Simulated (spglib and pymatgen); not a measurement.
## Cs$_{2}$Cr$_{4}$CdH$_{4}$O$_{16}$ structure problem

Space group P-1 (No. 2); a = 7.710 Å, b = 8.133 Å, c = 8.171 Å, α = 91.15°, β = 116.90°, γ = 98.54°

```
atom  site  symmetry       x       y       z
----  ----  --------  ------  ------  ------
Cs      2i         1  0.2675  0.1724  0.7405
Cr      2i         1  0.2636  0.6749  0.4982
Cr      2i         1  0.2847  0.1548  0.2297
Cd      1c        -1  0.0000  0.5000  0.0000
H       2i         1  0.2380  0.8058  0.0080
H       2i         1  0.8126  0.2884  0.1825
O       2i         1  0.1038  0.0757  0.2691
O       2i         1  0.7802  0.3072  0.0524
O       2i         1  0.8281  0.2222  0.3937
O       2i         1  0.4959  0.2156  0.4500
O       2i         1  0.1187  0.6605  0.2731
O       2i         1  0.2830  0.4921  0.5699
O       2i         1  0.2330  0.3182  0.1105
O       2i         1  0.3320  0.0153  0.1141
```

Primitive lattice vectors (Å):
```
 7.7098   0.0000   0.0000
-1.2078   8.0430   0.0000
-3.6975  -0.7207   7.2513
```

Question: Compute the reciprocal basis b1, b2, b3 (a_i·b_j = 2π δ_ij).

Answer: rows in 1/Å:
```
0.8150  0.1224  0.4277
0.0000  0.7812  0.0776
0.0000  0.0000  0.8665
```

Zone volume 0.5516 Å⁻³.

Question: Reduce the Γ-centred 8×6×6 Monkhorst–Pack mesh by symmetry and time reversal: how many points are left?

Answer: 148 of 288.

The structure is the DFT-relaxed one (GGA, GGA+U or r2SCAN) of Materials Project entry mp-572375. Analysis: spglib and pymatgen, 0.01 Å.
